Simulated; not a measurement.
A run for the program: U-PBE/def2-TZVPP on SiGe+, 2S+1 = 2, a spin state set in the input, which need not be the lowest, a point of a bond scan (R = 2.418 Å). Charge +1.

Input for the program:
```yaml
crystal:
  periodic: [false, false, false]
  atoms:
    - {symbol: Si, position_ang: [0.00000000, 0.00000000, 0.00000000]}
    - {symbol: Ge, position_ang: [0.00000000, 0.00000000, 2.41804200]}
basis:
  gaussian:
    orbitals: def2-TZVPP
    pivot_positions_ang: [[0.00000000, 0.00000000, 0.00000000], [0.00000000, 0.00000000, 2.41804200]]
hamiltonian:
  xc: {name: PBE}
total_charge: 1
magnetization: {spin_polarized: true, initial_magnetization: 1}
output: {forces: true, orbitals: {seedname: ./end}}
```

It printed:

```
WARN dft: RAYON_NUM_THREADS=1 ignored (pool sized by the plan → 1); use --threads N
Functional definition: PBE
integrals: 0.02 GiB planned
646 factors; their error is unknown
mean field: 0.23 GiB planned
mean field evaluation 1: about -64371.5221 eV, gradient 1.2e1 eV
mean field evaluation 2: about -64367.8368 eV, gradient 2.1e1 eV
mean field evaluation 4: about -64372.3692 eV, gradient 2.2e0 eV
mean field evaluation 8: about -64372.3805 eV, gradient 1.5e0 eV
mean field evaluation 16: about -64372.7694 eV, gradient 1.5e-3 eV
mean field evaluation 32: about -64371.7663 eV, gradient 6.3e0 eV
mean field evaluation 64: about -64372.3627 eV, gradient 2.6e-2 eV
mean field evaluation 96: about -64372.4411 eV, gradient 4.6e0 eV
mean field evaluation 128: about -64372.7457 eV, gradient 8.2e-1 eV
mean field evaluation 160: about -64371.5664 eV, gradient 4.6e-1 eV
mean field evaluation 192: about -64372.6806 eV, gradient 8.3e-1 eV
mean field -64372.76936122 eV, -2365.6556405947 hartree, gradient 7.4e-6 eV, S^2 1.692974; 20 other end points of the search recorded, 0 dependent functions left out
the calculation of the forces begins
reference -64372.76939075 eV, -2365.6556416797 hartree; 23, 22 occupied and 67, 68 virtual orbitals, 646 factors
Total energy: -64372.76939075 eV, -2365.6556416797 hartree
Atom 0 at     0.000000     0.000000     0.000000 Å, force    -0.000000    -0.000000    -0.171982 eV/Å
Atom 1 at     0.000000     0.000000     2.418042 Å, force     0.000000     0.000000     0.171982 eV/Å
Dipole moment:    -0.002109    -0.000000    -0.396501 e Å
```

Self-consistency was reached. Its determinant has ⟨S²⟩ = 1.69, a mixture of spin states.

Cost: around 21 core-seconds (rough).
